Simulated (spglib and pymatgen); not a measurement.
```
CELL_PARAMETERS angstrom
      5.47647     0.00000     0.00000
      0.00000     4.01400     0.00000
      0.00000     0.00000     8.22014
ATOMIC_POSITIONS crystal
  Ta 0.83606 0.25000 0.89727
  Ta 0.16394 0.75000 0.10273
  Ta 0.66394 0.75000 0.39727
  Ta 0.33606 0.25000 0.60273
  Rh 0.85266 0.25000 0.57375
  Rh 0.14734 0.75000 0.42625
  Rh 0.64734 0.75000 0.07375
  Rh 0.35266 0.25000 0.92625
  Rh 0.91246 0.25000 0.23180
  Rh 0.08754 0.75000 0.76820
  Rh 0.58754 0.75000 0.73180
  Rh 0.41246 0.25000 0.26820
```

**Question.** Write the same structure as an XYZ file.

**Answer.** 
```xyz
12
Lattice="5.4765 0.0000 0.0000 0.0000 4.0140 0.0000 0.0000 0.0000 8.2201" Properties=species:S:1:pos:R:3 pbc="T T T"
Ta     4.5787     1.0035     7.3757
Ta     0.8978     3.0105     0.8445
Ta     3.6360     3.0105     3.2656
Ta     1.8404     1.0035     4.9545
Rh     4.6696     1.0035     4.7163
Rh     0.8069     3.0105     3.5038
Rh     3.5451     3.0105     0.6062
Rh     1.9313     1.0035     7.6139
Rh     4.9971     1.0035     1.9054
Rh     0.4794     3.0105     6.3147
Rh     3.2176     3.0105     6.0155
Rh     2.2588     1.0035     2.2046
```

Coordinates from mp-1103212 of the Materials Project (computed, not measured). By spglib and pymatgen, symprec 0.01 Å.
